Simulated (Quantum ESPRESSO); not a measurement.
Input and output of a self-consistent single point for CoO (R3m, 4 atoms in the cell) (Quantum ESPRESSO).

Computed with PBE, PSlibrary PAW (PBE) pseudopotentials (plane waves; Quantum ESPRESSO 7.5).

```yaml
crystal:
  lattice:
    - [1.49861, -0.86522, 4.89443]
    - [0.00000, 1.73044, 4.89443]
    - [-1.49861, -0.86522, 4.89443]
  atoms:
    - { symbol: Co, position: [0.00341, 0.00341, 0.00341], spin: 3.0 }
    - { symbol: Co, position: [0.50000, 0.50000, 0.50000], spin: -3.0 }
    - { symbol: O, position: [0.25000, 0.25000, 0.25000] }
    - { symbol: O, position: [0.75000, 0.75000, 0.75000] }
```
(The spins are starting values, not results.)

Reference input (self-consistent single point, DFT, PBE, plane waves, PSlibrary PAW (PBE) pseudopotentials): ecutwfc = 55 Ry; ecutrho = 330 Ry; occupations = smearing; smearing = fermi-dirac; degauss = 0.0036749 Ry; nspin = 2; K_POINTS = automatic 4 4 4 0 0 0; conv_thr = 1e-10 Ry; mixing_beta = 0.3. This run's input differs from it in these lines:

```diff
@@ -19,2 +19,3 @@
   degauss = 0.0036749,
+  nbnd = 15,
   nspin = 2,
```

The program printed (abridged):

```
     Self-consistent Calculation

     iteration #  1     ecut=    55.00 Ry     beta= 0.30

 %%%%%%%%%%%%%%%%%%%%%%%%%%%%%%%%%%%%%%%%%%%%%%%%%%%%%%%%%%%%%%%%%%%%%%%%%%%%%%
     Error in routine efermig (1):
     internal error, cannot bracket Ef
 %%%%%%%%%%%%%%%%%%%%%%%%%%%%%%%%%%%%%%%%%%%%%%%%%%%%%%%%%%%%%%%%%%%%%%%%%%%%%%

     stopping ...
```

The program stopped with an error at about iteration 1. 

The starting cell has typed, rounded lattice constants, without a prior relaxation at this level. Its lattice was rescaled by up to half a per cent. One atom was moved a little off its site on purpose.
